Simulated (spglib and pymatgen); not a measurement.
Space group I4/mcm (No. 140); a = b = 8.3394 Å, c = 13.6204 Å, α = β = γ = 90.00°

```csv
atom,site,symmetry,x,y,z
Ce,4c,4/m..,0.0000,0.0000,0.0000
Ce,16l,..m,0.1733,0.3267,0.1558
Sn,4a,422,0.0000,0.0000,0.2500
Sn,8h,m.2m,0.3722,0.1278,0.0000
```

Q: List all atoms of the conventional cell.

A: 32 atoms, in fractional coordinates:

```tsv
atom	x	y	z
Ce	0.0000	0.0000	0.0000
Ce	0.0000	0.0000	0.5000
Ce	0.5000	0.5000	0.0000
Ce	0.5000	0.5000	0.5000
Ce	0.1733	0.3267	0.1558
Ce	0.1733	0.3267	0.8442
Ce	0.1733	0.6733	0.3442
Ce	0.1733	0.6733	0.6558
Ce	0.3267	0.1733	0.3442
Ce	0.3267	0.1733	0.6558
Ce	0.3267	0.8267	0.1558
Ce	0.3267	0.8267	0.8442
Ce	0.6733	0.1733	0.1558
Ce	0.6733	0.1733	0.8442
Ce	0.6733	0.8267	0.3442
Ce	0.6733	0.8267	0.6558
Ce	0.8267	0.3267	0.3442
Ce	0.8267	0.3267	0.6558
Ce	0.8267	0.6733	0.1558
Ce	0.8267	0.6733	0.8442
Sn	0.0000	0.0000	0.2500
Sn	0.0000	0.0000	0.7500
Sn	0.5000	0.5000	0.2500
Sn	0.5000	0.5000	0.7500
Sn	0.1278	0.3722	0.5000
Sn	0.1278	0.6278	0.0000
Sn	0.3722	0.1278	0.0000
Sn	0.3722	0.8722	0.5000
Sn	0.6278	0.1278	0.5000
Sn	0.6278	0.8722	0.0000
Sn	0.8722	0.3722	0.0000
Sn	0.8722	0.6278	0.5000
```

Coordinates from mp-1105948 of the Materials Project (computed, not measured). (spglib and pymatgen; tolerance 0.01 Å.)
